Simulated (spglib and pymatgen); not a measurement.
Dy$_{3}$(In$_{2}$Co)$_{2}$ in P-6

Space group P-6 (No. 174); a = b = 7.8372 Å, c = 3.6331 Å, α = β = 90.00°, γ = 120.00°

```csv
atom,site,symmetry,x,y,z
Dy,3k,m..,0.0365,0.4184,0.5000
In,3j,m..,0.2528,0.2532,0.0000
In,1e,-6..,0.6667,0.3333,0.0000
Co,1b,-6..,0.0000,0.0000,0.5000
Co,1c,-6..,0.3333,0.6667,0.0000
```

Problem. Expand the sites to the full conventional cell.

Solution. 9 atoms, in fractional coordinates:

```csv
atom,x,y,z
Dy,0.0365,0.4184,0.5000
Dy,0.3819,0.9635,0.5000
Dy,0.5816,0.6181,0.5000
In,0.0004,0.7472,0.0000
In,0.2528,0.2532,0.0000
In,0.7468,0.9996,0.0000
In,0.6667,0.3333,0.0000
Co,0.0000,0.0000,0.5000
Co,0.3333,0.6667,0.0000
```

Structure: Materials Project mp-1207275, relaxed with DFT. Worked out with spglib and pymatgen to 0.01 Å.
